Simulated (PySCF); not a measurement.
Precursor series Zr OH-H. All species are isolated molecules in the gas phase. One relaxed conformer stands for each flexible species; it need not be the lowest.

Level of theory: TPSSh-D3(BJ)/def2-TZVP // PBE-D3(BJ)/def2-SVP (PySCF). 

```tsv
species	LUMO (eV)	HOMO (eV)	coordination number
0 of 4 OH replaced by H ([Zr(OH)4])	(withheld)	(withheld)	4
1 of 4 OH replaced by H ([Zr(OH)3(H)])	-0.55	-6.93	4
2 of 4 OH replaced by H	-1.74	-7.04	4
3 of 4 OH replaced by H ([Zr(OH)(H)3])	-2.17	-7.45	4
4 of 4 OH replaced by H	-2.90	-7.96	(withheld)
```

**Question.** Complete the blanks.

**Answer.** 
- 0 of 4 OH replaced by H ([Zr(OH)4]), LUMO (eV): -0.20
- 0 of 4 OH replaced by H ([Zr(OH)4]), HOMO (eV): -7.51
- 4 of 4 OH replaced by H, coordination number: 4
